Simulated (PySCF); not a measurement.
Gas-phase reaction: 2 borazine → 3 BH + 3 N2 + 3 BH3

Computed with PySCF and rigid-rotor harmonic-oscillator thermochemistry at 1 bar. † marks an energy on the PBE0/def2-TZVP geometry and frequencies; other levels use their own. MP2 freezes the core. 6-31G* has spherical d functions here. All species are closed-shell singlets. MP2 isn't extrapolated to the basis-set limit.

MP2/def2-SVP† gives ΔH°(298 K) = 2710 kJ.

**Question.** What do HF/6-31G*, PBE/def2-TZVP†, BLYP/def2-TZVP† give?

**Answer.** HF/6-31G*: 2330 kJ; PBE/def2-TZVP†: 2779 kJ; BLYP/def2-TZVP†: 2525 kJ. For scale, ΔH°(298 K) is 2710 kJ at this level, 2685 kJ at ωB97M-V/def2-TZVP†, and runs from 2307 to 3310 kJ over the 18 levels computed.
